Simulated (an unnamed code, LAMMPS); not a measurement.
# A vacancy of Ba at several sites of glassy 62GeO2-38BaO (mol %) (76 atoms), part 2 of 4

Aim: make a vacancy of Ba at several sites of glassy 62GeO2-38BaO (mol %) (76 atoms), relax each, and compare their energies.

unnamed code; Kohn-Sham DFT, PBE, PAW (set soft_2), plane waves.

The cell: 18 Ge, 11 Ba and 47 O. The quench rate of 20 K/ps far exceeds what a furnace or splat quench reaches. The starting topology of bonds comes from the classical model. Only the Γ point is sampled, in a cell whose shortest periodic width is 11 Å. No spin–orbit coupling is included.

So far. Step 2 (Single point at the start): The r.m.s. force at the start is 1.1 eV/Å. Step 3 (Relaxation): The relaxation converged after 19 steps, 7.65 eV below its start, with a largest force component of 0.030 eV/Å.

## (4) Single point at the relaxed geometry

The electronic structure is read at the final geometry, in a run of its own.

File input.yaml:

```yaml
crystal:
  lattice:
    - [10.76622, 0.0, 0.0]
    - [0.0, 10.76622, 0.0]
    - [0.0, 0.0, 10.76622]
  atoms:
    - { symbol: Ge, position: [0.91692, 0.80001, 0.22605] }
    - { symbol: Ge, position: [0.34969, 0.37614, 0.18172] }
    - { symbol: Ge, position: [0.05977, 0.07536, 0.47622] }
    - { symbol: Ge, position: [0.04901, 0.01192, 0.0292] }
    - { symbol: Ge, position: [0.72295, 0.77254, 0.98676] }
    - { symbol: Ge, position: [0.55218, 0.0556, 0.9822] }
    [... 64 atom lines left out ...]
    - { symbol: O, position: [0.44269, 0.43386, 0.31164] }
    - { symbol: O, position: [0.4611, 0.01621, 0.11454] }
    - { symbol: O, position: [0.87306, 0.40021, 0.56351] }
    - { symbol: O, position: [0.74334, 0.07356, 0.23528] }
    - { symbol: O, position: [0.7412, 0.65971, 0.61767] }
    - { symbol: O, position: [0.33914, 0.21484, 0.2437] }
kpoints:
  mp_grid: { grid: [1, 1, 1] }
hamiltonian:
  xc: pbe
scf:
  occupations: { method: fermi_dirac, width: 0.025 }
output:
  forces: true
  stress: true
  populations: true
  dos:
    method: { smearing: { sigma: 0.15 } }
    de: 0.1
    projected: { site_lists: { Ba: [Ba], Ge: [Ge], O: [O] } }
  eigenvalues: true
  write_density: true
  write_potential: true
  volumetric_format: npy
```

On the command line:

```
$ dft run input.yaml --threads 4 --pin off --max-ram 8192MiB --backend cpu --events-out ev --progress --plain --runs-dir out
```

Numbers of over 12 decimals in the logs are rounded to 6 here.

What it wrote:

```text
[...]
Crystal: 76 atoms, lattice volume = 1247.929 Å³
Basis set: ecut = 420 eV, 24303 PW (Γ), exchange–correlation on 144×144×144 points (8 copies of the dense FFT grid, shifted against one another)
Bands: 398, of which v1, the nominal top of the filled ones, is band 322 counted from 1 (321 counted from 0)
Symmetry: 1 space group operations
[...]
k-points: 1
[...]
SCF iter   1: F=—  HF=-169461.569870 eV  |F-HF|=—  |Δ(HF+E_count)|=         —  Δρ=2.31e-3  dr2=6.94e-2  ethr=1.77e-3  ⟨swp⟩=5.0  Hψ=1574  notcnv=0  defer=67
[...]
SCF iter   9: F=-169461.576857 eV  HF=-169461.576857 eV  |F-HF|=3.71e-8  |Δ(HF+E_count)|=   2.51e-7  Δρ=1.97e-6  dr2=4.77e-8  ethr=1.55e-11  ⟨swp⟩=19.0  Hψ=3522  notcnv=0
SCF 1 converged in 9 iterations: F = -169461.576857 eV  dr2 = 4.77e-8
[...]
SCF converged after 9 iterations
Free energy (F): -169461.576857 eV
[...]
Internal energy: -169461.576857 eV  (E = F + TS)
E sigma→0 (E₀):  -169461.576857 eV
Fermi energy:    6.962630 eV
[...]
--- Forces (eV/Å), atoms counted from 1 ---
  atom   1  Ge     0.01298729     0.00455848    -0.01500561
  atom   2  Ge     0.02118337    -0.00593130    -0.02747913
  atom   3  Ge     0.01034532    -0.01040222    -0.01970581
  atom   4  Ge     0.00194660     0.01107708     0.02908227
  atom   5  Ge    -0.01018967     0.00954967    -0.00443221
  atom   6  Ge     0.00359463     0.00283567     0.00811580
  atom   7  Ge    -0.00271519    -0.00916886    -0.00899633
  atom   8  Ge    -0.00995772     0.01296150     0.01906554
  atom   9  Ge    -0.00600917    -0.00347214     0.00657229
  atom  10  Ge    -0.00338797     0.01207474    -0.00824663
  atom  11  Ge     0.00320240    -0.01698970    -0.01319882
  atom  12  Ge     0.01662502     0.00325168    -0.00017227
  atom  13  Ge     0.00828862     0.01014559     0.01344943
  atom  14  Ge     0.00204995     0.00337286    -0.00282175
[...]
atom  75  O      0.00342338     0.00418666     0.00280248
  atom  76  O      0.00394826     0.00602353     0.00398495
  max |Σ_I F_I| component: 9.32e-5 eV/Å
--- Stress (GPa, compression-positive) ---
       -0.487623      -0.508001       0.138300
       -0.508001       0.061736       0.138632
        0.138300       0.138632       2.291937
  P = ⅓ Tr σ = 0.6220 GPa (6.220 kbar)
--- Band table (eV) ---
[...]
--- Löwdin populations: 76 sites ---
  site symbol       q [e]
     0     Ge     12.5533
     1     Ge     12.6273
     2     Ge     12.5808
[...]
75      O      6.8253
  spilling = 0.007880 (of n_electrons = 644.000000)
```

Elapsed: 12 s, on 4 threads of Intel Xeon Platinum 8488C (Sapphire Rapids), shared host; peak memory 1.8 GiB; 44 s of CPU time.

Numbers from this run:

| Property | Result |
| --- | --- |
| free energy | -169461.5769 eV |
| free energy per atom | -2229.7576 eV/atom |
| SCF cycles | 9 |
| pressure | 0.622 GPa |
| r.m.s. force component | 0.00845 eV/Å |
| longest force | 0.0352 eV/Å |
| Fermi energy | 6.963 eV |
| gap (highest filled to lowest empty level) | 2.489 eV |
| spilling of the projection | 0.00788 |

Löwdin charges by element (they lack the spilled electrons, 0.067 e an atom on average):

| element | coordination | atoms | mean charge (e) | spread | least | most |
| --- | --- | --- | --- | --- | --- | --- |
| Ba | all | 11 | 1.83 | 0.0139 | 1.81 | 1.86 |
| Ge | all | 18 | 1.43 | 0.0327 | 1.37 | 1.48 |
| O | all | 47 | -0.868 | 0.0794 | -1.02 | -0.767 |

States in the cell by windows of 1 eV, zero at the Fermi level; the larger projections on atomic orbitals stand beside the total:

| from (eV) | to (eV) | total | O p | Ge p | Ge s | Ba p |
| --- | --- | --- | --- | --- | --- | --- |
| -14 | -13 | 0.0 | 0.0 | 0.0 | 0.0 | 0.0 |
| -13 | -12 | 1.6 | 0.1 | 0.0 | 0.0 | 1.5 |
| -12 | -11 | 59.9 | 2.8 | 0.4 | 0.3 | 55.7 |
| -11 | -10 | 7.9 | 2.0 | 0.2 | 1.1 | 4.3 |
| -10 | -9 | 8.2 | 4.4 | 0.4 | 2.5 | 0.3 |
| -9 | -8 | 12.5 | 7.0 | 0.9 | 3.0 | 0.3 |
| -8 | -7 | 7.3 | 4.3 | 0.6 | 1.5 | 0.1 |
| -7 | -6 | 14.5 | 10.0 | 2.6 | 0.9 | 0.2 |
| -6 | -5 | 27.9 | 20.2 | 4.8 | 0.7 | 0.3 |
| -5 | -4 | 38.8 | 30.7 | 4.7 | 0.4 | 0.4 |
| -4 | -3 | 50.7 | 45.5 | 2.1 | 0.2 | 0.5 |
| -3 | -2 | 72.8 | 68.2 | 1.1 | 0.1 | 0.8 |
| -2 | -1 | 45.7 | 43.4 | 0.5 | 0.0 | 0.5 |
| -1 | 1 | 0.0 | 0.0 | 0.0 | 0.0 | 0.0 |
| 1 | 2 | 2.0 | 0.4 | 0.1 | 0.5 | 0.0 |
| 2 | 3 | 5.6 | 1.7 | 0.6 | 2.1 | 0.0 |
| 3 | 4 | 16.5 | 4.0 | 2.1 | 4.7 | 0.1 |
| 4 | 5 | 32.0 | 4.5 | 4.5 | 4.0 | 0.1 |

Between -26 and -14 eV lie 278 more states.

The levels nearest the highest filled one (over half full), pooled over k-points and spins:

| level less the highest filled one (eV) | occupation |
| --- | --- |
| -0.285 | 2 |
| -0.260 | 2 |
| -0.201 | 2 |
| -0.118 | 2 |
| -0.101 | 2 |
| 0 | 2 |
| 2.49 | 0 |
| 3.66 | 0 |
| 3.94 | 0 |
| 4.21 | 0 |
| 4.29 | 0 |
| 4.40 | 0 |

Electrostatic potential energy in the ab plane at fractional z = 0.489, with atoms of Ge and Ba and O within 0.2 Å of it. With pseudopotentials it is smooth inside the atoms' cores, unlike the true potential.

Ten even steps from '0' (-33 eV) to '9' (12 eV), each cell a mean:
```
886336865574003888720389999999
994002621136558999987899999999
996214510015899999999999999999
899888621136899999999999998777
579999875578999999999999986322
258999985489999999999999973100
258999984379999999999999973100
478999998899996225998999985312
789999999988883002754578998766
899999999987787325510148999888
999999986578889987410037999999
999999940038999998621258999999
999999950049999999876789999999
999999997689999999999999998998
899999999988789999999999998898
999999998753347899998888999999
999999998510014799998767899999
999999997400003799998755899999
999987898510014899999854799999
888843699754457899999987899999
533455899988888999999999899998
200158999999999988899998778886
200158999999768877787888777666
533579998895003876631488888778
```
Columns run along a (10.8 Å; values clipped at the 3rd and 97th percentile), rows up along b (10.8 Å). Atoms in or near the plane, at fractional coordinates: Ge at (0.06, 0.08), Ge at (0.29, 0.89), Ge at (0.68, 0.56), Ba at (0.39, 0.26), O at (0.43, 0.99), O at (0.53, 0.64), O at (0.29, 0.49), O at (0.13, 0.92).

Valence density in the ab plane at fractional z = 0.489, with atoms of Ge and Ba and O within 0.2 Å of it. It is the smooth field of the valence electrons, not physical close to the nuclei.

Values in e/Å³, 13 rows by 16 columns, each cell a mean:
```
 0  2  3  1  2  1  3  3  0  0  2  2  0  0  0  0
 0  2  2  1 17  6  0  0  0  0  0  0  0  0  0  0
 1  0  0  0  1  1  0  0  0  0  0  0  0  0  1  1
 1  0  0  0  2  1  0  0  1  0  0  0  0  0  1  1
 0  0  0  0  0  0  0  1  5  2  1  1  0  0  0  1
 0  0  0  0  1  1  0  0  1  1 10  9  0  0  0  0
 0  0  0  1  5  3  0  0  0  0  1  1  0  0  0  0
 0  0  0  0  1  1  0  0  0  0  0  0  0  0  1  0
 0  0  0  0  0  1  1  1  0  0  0  0  0  0  0  0
 0  0  0  0  0  1  1  1  0  0  0  1  1  0  0  0
 0  0  2  1  0  1  1  1  0  0  0  0  1  0  0  0
 6 10  1  0  0  0  0  0  0  0  0  0  0  0  0  0
 4  5  0  0  0  0  2  2  0  0  2  1  0  0  1  1
```
Columns run along a (10.8 Å), rows up along b (10.8 Å). Atoms in or near the plane, at fractional coordinates: Ge at (0.06, 0.08), Ge at (0.29, 0.89), Ge at (0.68, 0.56), Ba at (0.39, 0.26), O at (0.43, 0.99), O at (0.53, 0.64), O at (0.29, 0.49), O at (0.13, 0.92).

Filled and empty levels are parted by 2.49 eV (at Γ alone); a semilocal functional tends to put such gaps too low. In a disordered cell it changes from sample to sample, and tail or defect levels can set it. Mean Löwdin charges: Ba +1.83, Ge +1.43, O -0.87 e (they miss 0.79 % of the electrons, so they add up to more than the cell's charge).

## (5) Vacancy of Ba, site Ba20

The site has 6 bonded neighbours (O6) at 2.73 Å on average, by cutoffs that count no bonds between two metal atoms or like ions. The change is made in the relaxed cell and the atoms are relaxed again, with spin allowed.

File input.yaml:

```yaml
crystal:
  lattice:
    - [10.76622, 0.0, 0.0]
    - [0.0, 10.76622, 0.0]
    - [0.0, 0.0, 10.76622]
  atoms:
    [... atom lines 1 to 16 left out ...]
    - { symbol: Ge, position: [0.5771, 0.02013, 0.58191] }
    - { symbol: Ge, position: [0.96709, 0.65674, 0.86631] }
    - { symbol: Ba, position: [0.53589, 0.72445, 0.73689] }
    - { symbol: Ba, position: [0.39312, 0.26445, 0.47892] }
    - { symbol: Ba, position: [0.53986, 0.34053, 0.83184] }
    - { symbol: Ba, position: [0.96587, 0.40777, 0.34919] }
    - { symbol: Ba, position: [0.94964, 0.73726, 0.52634] }
    [... atom lines 24 to 75 left out ...]
magnetization:
  spin_polarized: true
kpoints:
  mp_grid: { grid: [1, 1, 1] }
hamiltonian:
  xc: pbe
scf:
  occupations: { method: fermi_dirac, width: 0.025 }
  lower_state_search: "off"
output:
  forces: true
  eigenvalues: true
relax:
  f_tol: 0.05
  max_steps: 90
```

What it wrote:

```text
[...]
Crystal: 75 atoms, lattice volume = 1247.929 Å³
Basis set: ecut = 420 eV, 24303 PW (Γ), exchange–correlation on 144×144×144 points (8 copies of the dense FFT grid, shifted against one another)
Bands: 394, of which v1, the nominal top of the filled ones, is band 317 counted from 1 (316 counted from 0)
Symmetry: 1 space group operations
[...]
k-points: 1
[...]
Starting moments: Σ|m| = 3.6 μB on 6 of 75 sites
[...]
SCF iter   1: F=—  HF=-163531.916844 eV  |F-HF|=—  |Δ(HF+E_count)|=         —  Δρ=3.54e-2 (↑3.38e-2 ↓3.54e-2)  dr2=9.55e1  dr2_m=9.22e-1  M=1.836 μB ∫|m|=2.484 μB  β_m=0.30  ethr=3.10e-3  ⟨swp⟩=7.0  Hψ=3661  notcnv=0  defer=96
[...]
spin=Collinear: Resta preconditioning applied to the charge; magnetization (m = ρ↑ − ρ↓) channel mixes plain (no charge-response kernel on spin).
SCF iter   2: F=—  HF=-163515.889573 eV  |F-HF|=—  |Δ(HF+E_count)|=    1.60e1  Δρ=3.00e-2 (↑2.35e-2 ↓3.00e-2)  dr2=4.82e1  dr2_m=1.20e0  M=2.000 μB ∫|m|=2.515 μB  β_m=0.30  ethr=3.10e-3  ⟨swp⟩=3.0  Hψ=1172  notcnv=0  defer=144
[...]
spin=Collinear: Kerker preconditioning applied to the charge; magnetization (m = ρ↑ − ρ↓) channel mixes plain (no charge-response kernel on spin).
SCF iter   3: F=—  HF=-163509.512145 eV  |F-HF|=—  |Δ(HF+E_count)|=    6.38e0  Δρ=2.60e-2 (↑1.59e-2 ↓2.60e-2)  dr2=2.90e1  dr2_m=1.13e0  M=2.000 μB ∫|m|=2.486 μB  β_m=0.30  ethr=3.10e-3  ⟨swp⟩=3.0  Hψ=1233  notcnv=0  defer=144
SCF iter   4: F=—  HF=-163504.640471 eV  |F-HF|=—  |Δ(HF+E_count)|=    4.87e0  Δρ=2.38e-2 (↑1.28e-2 ↓2.38e-2)  dr2=1.93e1  dr2_m=9.72e-1  M=0.900 μB ∫|m|=1.483 μB  β_m=0.30  ethr=3.10e-3  ⟨swp⟩=5.5  Hψ=1913  notcnv=0  defer=137
[...]
SCF iter  10: F=—  HF=-163502.809012 eV  |F-HF|=—  |Δ(HF+E_count)|=   1.14e-1  Δρ=6.02e-3 (↑2.86e-3 ↓6.02e-3)  dr2=2.30e0  dr2_m=6.09e-2  M=1.982 μB ∫|m|=2.194 μB  β_m=0.30  ethr=6.63e-4  ⟨swp⟩=3.0  Hψ=657  notcnv=0  defer=138
[...]
spin-set hold released at iteration 10 (site moments contracting): the magnetisation degrees of freedom join the quasi-Newton model from the next iteration; the mixer history was flushed
SCF iter  11: F=—  HF=-163502.977561 eV  |F-HF|=—  |Δ(HF+E_count)|=   1.69e-1  Δρ=2.29e-2 (↑2.05e-3 ↓2.29e-2)  dr2=1.11e1  dr2_m=1.48e0  M=1.847 μB ∫|m|=2.214 μB  β_m=0.11  ethr=3.63e-4  ⟨swp⟩=3.0  Hψ=1018  notcnv=0  defer=138  recentre
SCF iter  12: F=—  HF=-163502.783814 eV  |F-HF|=—  |Δ(HF+E_count)|=   1.94e-1  Δρ=3.38e-3 (↑2.47e-3 ↓3.38e-3)  dr2=1.19e0  dr2_m=1.88e-2  M=1.989 μB ∫|m|=2.189 μB  β_m=0.10  ethr=3.63e-4  ⟨swp⟩=2.0  Hψ=936  notcnv=0  defer=138
[...]
SCF iter  38: F=—  HF=-163502.849744 eV  |F-HF|=—  |Δ(HF+E_count)|=   4.07e-6  Δρ=6.17e-5 (↑5.28e-6 ↓6.17e-5)  dr2=7.75e-5  dr2_m=1.08e-5  M=1.997 μB ∫|m|=2.201 μB  β_m=0.41  ethr=1.92e-8  ⟨swp⟩=2.0  Hψ=834  notcnv=0  defer=138
SCF iter  39: F=-163502.849737 eV  HF=-163502.849743 eV  |F-HF|=6.61e-6  |Δ(HF+E_count)|=   1.19e-6  Δρ=1.44e-5 (↑4.98e-6 ↓1.44e-5)  dr2=8.38e-6  dr2_m=4.38e-7  M=1.997 μB ∫|m|=2.201 μB  ethr=9.86e-9  ⟨swp⟩=16.0  Hψ=4481  notcnv=0
SCF 1 converged in 39 iterations: F = -163502.849737 eV  dr2 = 8.38e-6
[...]
relax step   1: F+E_penalty+E_count = -163502.84973657 eV  Δ(F+E_penalty+E_count) = +0.000e0 eV  max|allowed force component| = 1.304e0 eV/Å  Δτ_max = 0.0000 Å  (39 SCF iters, dr2 threshold 6.25e-5 eV, accepted)
[... from here on, the SCF cycles and remarks between the steps are left out ...]
relax step   2: F+E_penalty+E_count = -163503.34597093 eV  Δ(F+E_penalty+E_count) = -4.962e-1 eV  max|allowed force component| = 7.158e-1 eV/Å  Δτ_max = 0.1949 Å  (26 SCF iters, dr2 threshold 1.00e-4 eV, accepted)
relax step   3: F+E_penalty+E_count = -163503.58549284 eV  Δ(F+E_penalty+E_count) = -2.395e-1 eV  max|allowed force component| = 3.825e-1 eV/Å  Δτ_max = 0.1934 Å  (22 SCF iters, dr2 threshold 3.20e-5 eV, accepted)
relax step   4: F+E_penalty+E_count = -163503.63707290 eV  Δ(F+E_penalty+E_count) = -5.158e-2 eV  max|allowed force component| = 3.801e-1 eV/Å  Δτ_max = 0.2000 Å  (20 SCF iters, dr2 threshold 4.18e-5 eV, accepted)
relax step   5: F+E_penalty+E_count = -163503.72251216 eV  Δ(F+E_penalty+E_count) = -8.544e-2 eV  max|allowed force component| = 2.683e-1 eV/Å  Δτ_max = 0.0914 Å  (14 SCF iters, dr2 threshold 4.13e-5 eV, accepted)
relax step   6: F+E_penalty+E_count = -163503.75766191 eV  Δ(F+E_penalty+E_count) = -3.515e-2 eV  max|allowed force component| = 2.357e-1 eV/Å  Δτ_max = 0.0803 Å  (14 SCF iters, dr2 threshold 3.59e-5 eV, accepted)
relax step   7: F+E_penalty+E_count = -163503.77314514 eV  Δ(F+E_penalty+E_count) = -1.548e-2 eV  max|allowed force component| = 2.116e-1 eV/Å  Δτ_max = 0.0569 Å  (15 SCF iters, dr2 threshold 2.77e-5 eV, accepted)
relax step   8: F+E_penalty+E_count = -163503.78482895 eV  Δ(F+E_penalty+E_count) = -1.168e-2 eV  max|allowed force component| = 1.250e-1 eV/Å  Δτ_max = 0.0311 Å  (11 SCF iters, dr2 threshold 3.46e-5 eV, accepted)
relax step   9: F+E_penalty+E_count = -163503.79358814 eV  Δ(F+E_penalty+E_count) = -8.759e-3 eV  max|allowed force component| = 6.653e-2 eV/Å  Δτ_max = 0.0391 Å  (14 SCF iters, dr2 threshold 5.46e-6 eV, accepted)
relax step  10: F+E_penalty+E_count = -163503.80072737 eV  Δ(F+E_penalty+E_count) = -7.139e-3 eV  max|allowed force component| = 6.410e-2 eV/Å  Δτ_max = 0.0452 Å  (17 SCF iters, accepted)
relax step  11: F+E_penalty+E_count = -163503.80665906 eV  Δ(F+E_penalty+E_count) = -5.932e-3 eV  max|allowed force component| = 8.879e-2 eV/Å  Δτ_max = 0.0486 Å  (19 SCF iters, accepted)
relax step  12: F+E_penalty+E_count = -163503.81141311 eV  Δ(F+E_penalty+E_count) = -4.754e-3 eV  max|allowed force component| = 6.881e-2 eV/Å  Δτ_max = 0.0352 Å  (15 SCF iters, dr2 threshold 7.32e-6 eV, accepted)
relax step  13: F+E_penalty+E_count = -163503.81431412 eV  Δ(F+E_penalty+E_count) = -2.901e-3 eV  max|allowed force component| = 4.153e-2 eV/Å  Δτ_max = 0.0221 Å  (17 SCF iters, dr2 threshold 2.84e-6 eV, accepted)
relax step  14: F+E_penalty+E_count = -163503.81431422 eV  Δ(F+E_penalty+E_count) = -9.639e-8 eV  max|allowed force component| = 4.146e-2 eV/Å  Δτ_max = 0.0000 Å  (6 SCF iters, accepted)
SCF converged after 6 iterations
Magnetization: 1.9990 μB (317.9995 up, 316.0005 down)
Absolute magnetization: 2.2154 μB (∫|ρ↑−ρ↓|, with the PAW one-centre terms)
[...]
Per-site moments (μB) at R_I (Å): [(-4.459142171656396e-5, 0.716436), (-0.000343098, 0.712540), (-6.6964752198360285e-6, 0.713333), (-7.452444743736002e-5, 0.713937), (-2.3650816029231233e-5, 0.712206), [...]
Free energy (F): -163503.814314 eV
[...]
Internal energy: -163503.779361 eV  (E = F + TS)
E sigma→0 (E₀):  -163503.796837 eV
Entropy (-TS):   -0.034954 eV (-0.466 meV/atom)
Fermi energy:    5.222680 eV
[...]
Σ components = -163503.814314   (vs F -163503.814314, Δ=0.00e0)
--- Forces (eV/Å), atoms counted from 1 ---
  atom   1  Ge     0.00840504    -0.01759986    -0.00661275
  atom   2  Ge    -0.00027343     0.01536394    -0.01926884
  atom   3  Ge     0.00518982    -0.01282753     0.02346392
  atom   4  Ge     0.00923918    -0.00151222     0.01286025
[...]
atom  75  O      0.00425003    -0.00308266     0.01458553
  max |Σ_I F_I| component: 9.44e-6 eV/Å
--- Band table (eV) ---
[...]
--- Relaxed structure (14 steps of the walk, 14 accepted, 0 SCFs on fresh bases) ---
  F+E_penalty+E_count = -163503.81431422 eV   max|allowed force component| = 4.146e-2 eV/Å
  atoms:
    - { symbol: Ge, position: [0.917054, 0.797119, 0.225088] }
    - { symbol: Ge, position: [0.344740, 0.378951, 0.186855] }
    - { symbol: Ge, position: [0.059348, 0.077183, 0.479123] }
    - { symbol: Ge, position: [0.050210, 0.011284, 0.035884] }
[...]
- { symbol: O, position: [0.338883, 0.217351, 0.250552] }
```

Elapsed: 5.8 min, on 4 threads; peak memory 2.9 GiB.

The relaxation converged after 14 steps, 0.965 eV below its start, with a largest force component of 0.041 eV/Å.

The surroundings of the place of the removed atom, after relaxation: 11 atoms, nearest first, with positions taken from that point. Atoms keep their numbers of the cell before the removal, where the removed atom was number 20.

| atom | x | y | z | distance (Å) | bonds | moment (μB) |
| --- | --- | --- | --- | --- | --- | --- |
| O46 | -0.01 | 2.56 | -0.17 | 2.57 | 2 | 0.11 |
| O52 | 1.76 | 0.79 | 2.05 | 2.81 | 3 | 0.02 |
| O68 | -0.44 | -1.10 | -2.55 | 2.81 | 3 | 0.37 |
| O62 | -2.46 | -0.49 | 1.52 | 2.93 | 3 | 0.01 |
| O53 | -1.28 | -2.82 | 0.26 | 3.11 | 3 | 0.00 |
| Ba23 | -0.69 | 0.34 | 3.20 | 3.29 | 7 | 0.00 |
| O69 | -1.62 | 1.70 | -2.36 | 3.33 | 2 | 0.04 |
| Ge12 | -0.83 | 0.41 | -3.34 | 3.47 | 4 | 0.00 |
| Ge18 | -0.77 | 3.08 | -1.60 | 3.55 | 4 | 0.00 |
| O35 | 1.69 | -3.12 | 0.76 | 3.63 | 3 | 0.00 |
| Ge7 | -2.68 | -2.16 | 1.17 | 3.64 | 4 | 0.00 |

The column of bonds counts only the pairs O-Ge within 2.27 Å, O-Ba within 3.29 Å; other neighbours, such as metal atoms beside each other in a compound, aren't counted, and periodic images can show an atom twice.

The largest move is 0.49 Å, by O68.

## (6) Vacancy of Ba, site Ba27

The site has 8 bonded neighbours (O8) at 2.89 Å on average. 

Input and log are left out; they have the form of those shown for this kind of step.

Elapsed: 5.7 min, on 4 threads of Intel Xeon Platinum 8488C (Sapphire Rapids), shared host; peak memory 2.9 GiB; 22 min of CPU time.

The relaxation converged after 13 steps, 1.38 eV below its start, with a largest force component of 0.034 eV/Å.

The surroundings of the place of the removed atom, after relaxation: 10 atoms, nearest first, with positions taken from that point. Atoms keep their numbers of the cell before the removal, where the removed atom was number 27.

| atom | x | y | z | distance (Å) | bonds | moment (μB) |
| --- | --- | --- | --- | --- | --- | --- |
| O44 | 1.08 | 1.31 | 1.57 | 2.31 | 2 | 0.09 |
| O72 | -1.12 | 1.41 | -1.74 | 2.50 | 2 | 0.00 |
| O32 | 2.33 | -1.18 | -1.45 | 2.99 | 3 | 0.00 |
| O74 | 2.04 | 2.21 | -0.64 | 3.08 | 2 | 0.01 |
| O47 | -1.57 | -2.69 | -0.20 | 3.12 | 3 | 0.39 |
| O43 | -3.09 | 1.00 | 0.25 | 3.26 | 2 | 0.00 |
| O36 | -1.62 | 1.59 | 2.54 | 3.40 | 3 | 0.00 |
| Ge17 | 0.16 | 1.66 | 3.01 | 3.44 | 4 | 0.00 |
| O41 | -0.50 | -2.36 | 2.52 | 3.49 | 3 | 0.00 |
| O66 | 3.40 | 0.35 | 0.78 | 3.51 | 3 | 0.02 |

The column of bonds counts only the pairs O-Ge within 2.27 Å, O-Ba within 3.29 Å; other neighbours, such as metal atoms beside each other in a compound, aren't counted, and periodic images can show an atom twice.

The largest move is 0.60 Å, by O47.

[end of part 2 of 4]

[Logs are printed without paths, hosts, clocks, repeated set-up lines and the standing remarks that a program may print on its own settings, such as how far it seeks lower states.]

[Hosts, paths, dates, database ids (printed as entryN), source tags and the programs' standing remarks are cut or masked in the printed files.]
